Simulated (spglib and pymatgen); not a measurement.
Simulated powder pattern, Cu Kα1, λ = 1.54056 Å (kinematic, ideal powder, no thermal factors, no anomalous dispersion; the 14 strongest lines at most, above 1 %, up to 2θ = 90°):

```
2θ (°)  I/Imax (%)
------  ----------
32.51          100
37.70           33
37.74           17
54.37           11
54.40           23
64.79           26
64.85           13
68.08           11
80.50          3.6
80.60          1.8
89.52          5.7
89.57           11
```

**Question.** Pick the candidate that matches the pattern.
A. LaCeSn6, P4/mmm (No. 123), a = b = 4.7686 Å, c = 9.5278 Å, α = β = γ = 90.00°
B. LaCeAl4, F-43m (No. 216), a = b = c = 8.0281 Å, α = β = γ = 90.00°
C. La2CuSn4, Amm2 (No. 38), a = 4.5715 Å, b = 4.6530 Å, c = 17.7853 Å, α = β = γ = 90.00°
D. LaCeCo10, Pmmm (No. 47), a = 4.0020 Å, b = 4.9273 Å, c = 8.5513 Å, α = β = γ = 90.00°

**Answer.** A, LaCeSn6, P4/mmm (No. 123), a = b = 4.7686 Å, c = 9.5278 Å, α = β = γ = 90.00°

Other candidates: La2CuSn4, DFT-relaxed, Materials Project mp-1223589; LaCeAl4, DFT-relaxed, Materials Project mp-1222920; LaCeCo10, DFT-relaxed, Materials Project mp-1223000.

The structure is the DFT-relaxed one (GGA, GGA+U or r2SCAN) of Materials Project entry mp-1223176. (spglib and pymatgen; tolerance 0.01 Å.)
